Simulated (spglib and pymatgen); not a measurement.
Space group I4/mmm (No. 139); a = b = 4.0366 Å, c = 9.8032 Å, α = β = γ = 90.00°

```tsv
atom	site	symmetry	x	y	z
Yb	2a	4/mmm	0.0000	0.0000	0.0000
Si	4e	4mm	0.0000	0.0000	0.3808
Cu	4d	-4m2	0.0000	0.5000	0.2500
```

Task: What layers does a cut along (001) meet, and what is the surface unit cell?

Result: Surface mesh 4.037 Å × 4.037 Å, angle 90.0°, area 16.29 Å². The stacking repeats (up to a lateral shift) every 4.902 Å. Layers (atoms within 0.1 Å grouped), per mesh:

```
layer  height (Å)  atoms  gap to next (Å)
-----  ----------  -----  ---------------
1            0.00    Cu2             1.28
2            1.28     Si             1.17
3            2.45     Yb             1.17
4            3.62     Si             1.28
```

The structure is the DFT-relaxed one (GGA, GGA+U or r2SCAN) of Materials Project entry mp-5934. Worked out with spglib and pymatgen to 0.01 Å.
